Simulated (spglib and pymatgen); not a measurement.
Space group C2/c (No. 15); a = 12.1837 Å, b = 12.1484 Å, c = 13.0725 Å, α = γ = 90.00°, β = 116.06°

| atom | site | symmetry | x | y | z |
|---|---|---|---|---|---|
| Hf | 8f | 1 | 0.0761 | 0.1368 | 0.1242 |
| I | 8f | 1 | 0.0599 | 0.1119 | 0.6174 |
| I | 8f | 1 | 0.1667 | 0.1177 | 0.3663 |
| I | 8f | 1 | 0.3025 | 0.1215 | 0.1374 |
| I | 8f | 1 | 0.0527 | 0.3575 | 0.1106 |

Question: Which lines does a powder of this crystal give with Cu Kα radiation (λ = 1.54184 Å)?

Answer: Simulated powder pattern, Cu Kα, λ = 1.54184 Å (kinematic, ideal powder, no thermal factors, no anomalous dispersion; the 30 strongest lines at most, above 1 %, up to 2θ = 90°):

```json
[
 {"2θ (°)": "10.88", "I/Imax (%)": "84", "hkl": "(110)"},
 {"2θ (°)": "11.03", "I/Imax (%)": "12", "hkl": "(-1 1 1)"},
 {"2θ (°)": "15.14", "I/Imax (%)": "53", "hkl": "(111)"},
 {"2θ (°)": "16.20", "I/Imax (%)": "17", "hkl": "(200)"},
 {"2θ (°)": "16.43", "I/Imax (%)": "42", "hkl": "(021)"},
 {"2θ (°)": "16.60", "I/Imax (%)": "27", "hkl": "(-2 0 2)"},
 {"2θ (°)": "21.75", "I/Imax (%)": "28", "hkl": "(-1 1 3)"},
 {"2θ (°)": "25.41", "I/Imax (%)": "69", "hkl": "(221)"},
 {"2θ (°)": "25.94", "I/Imax (%)": "65", "hkl": "(-2 2 3)"},
 {"2θ (°)": "28.76", "I/Imax (%)": "11", "hkl": "(-1 1 4)"},
 {"2θ (°)": "29.34", "I/Imax (%)": "100", "hkl": "(-4 0 2)"},
 {"2θ (°)": "29.41", "I/Imax (%)": "100", "hkl": "(040)"},
 {"2θ (°)": "30.45", "I/Imax (%)": "94", "hkl": "(004)"},
 {"2θ (°)": "33.60", "I/Imax (%)": "10", "hkl": "(-4 2 1)"},
 {"2θ (°)": "39.11", "I/Imax (%)": "11", "hkl": "(-5 1 1)"},
 {"2θ (°)": "39.47", "I/Imax (%)": "12", "hkl": "(151)"},
 {"2θ (°)": "41.21", "I/Imax (%)": "11", "hkl": "(025)"},
 {"2θ (°)": "42.02", "I/Imax (%)": "69", "hkl": "(-4 4 2)"},
 {"2θ (°)": "42.12", "I/Imax (%)": "36", "hkl": "(402)"},
 {"2θ (°)": "42.65", "I/Imax (%)": "11", "hkl": "(-1 5 3)"},
 {"2θ (°)": "42.84", "I/Imax (%)": "68", "hkl": "(044)"},
 {"2θ (°)": "43.45", "I/Imax (%)": "35", "hkl": "(-4 0 6)+(115)"},
 {"2θ (°)": "52.20", "I/Imax (%)": "37", "hkl": "(442)+(-5 3 6)"},
 {"2θ (°)": "53.34", "I/Imax (%)": "32", "hkl": "(-4 4 6)"},
 {"2θ (°)": "61.02", "I/Imax (%)": "9.5", "hkl": "(080)"},
 {"2θ (°)": "63.36", "I/Imax (%)": "9.7", "hkl": "(008)"},
 {"2θ (°)": "69.01", "I/Imax (%)": "12", "hkl": "(-8 4 4)"},
 {"2θ (°)": "69.13", "I/Imax (%)": "12", "hkl": "(-4 8 2)"},
 {"2θ (°)": "69.72", "I/Imax (%)": "12", "hkl": "(084)"},
 {"2θ (°)": "71.36", "I/Imax (%)": "13", "hkl": "(048)+(-1 9 2)"}
]
```

The structure is the DFT-relaxed one (GGA, GGA+U or r2SCAN) of Materials Project entry mp-569059. (spglib and pymatgen; tolerance 0.01 Å.)
